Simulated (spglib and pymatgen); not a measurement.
```cif
data_O12Ru2Sr4Tb2
_chemical_formula_sum 'Sr4 Tb2 Ru2 O12'
_space_group_name_H-M_alt 'P21/c'
_space_group_IT_number 14
_space_group_name_Hall '-P 2ybc'
_cell_length_a 5.82291
_cell_length_b 5.89708
_cell_length_c 10.07662
_cell_angle_alpha 90.000
_cell_angle_beta 124.876
_cell_angle_gamma 90.000
loop_
_atom_site_label
_atom_site_type_symbol
_atom_site_symmetry_multiplicity
_atom_site_Wyckoff_symbol
_atom_site_fract_x
_atom_site_fract_y
_atom_site_fract_z
_atom_site_occupancy
Sr1 Sr 4 e 0.24025 0.53833 0.24939 1
Tb1 Tb 2 d 0.50000 0.00000 0.50000 1
Ru1 Ru 2 a 0.00000 0.00000 0.00000 1
O1 O 4 e 0.23101 0.30221 0.46026 1
O2 O 4 e 0.84779 0.27198 0.04245 1
O3 O 4 e 0.68961 0.47871 0.26680 1
```

Q: What layers does a cut along (100) meet, and what is the surface unit cell?

A: Surface mesh 5.897 Å × 10.077 Å, angle 90.0°, area 59.42 Å². The stacking repeats (up to a lateral shift) every 4.777 Å. Layers (atoms within 0.1 Å grouped), per mesh:

| layer | height (Å) | atoms | gap to next (Å) |
|---|---|---|---|
| 1 | 0.00 | Tb2 | 0.91 |
| 2 | 0.91 | O2 | 0.36 |
| 3 | 1.26 | Sr2 O2 | 0.40 |
| 4 | 1.66 | O2 | 0.73 |
| 5 | 2.39 | Ru2 | 0.73 |
| 6 | 3.12 | O2 | 0.40 |
| 7 | 3.51 | O2 Sr2 | 0.36 |
| 8 | 3.87 | O2 | 0.91 |

Structure: Materials Project mp-6068, relaxed with DFT. Analysis: spglib and pymatgen, 0.01 Å.
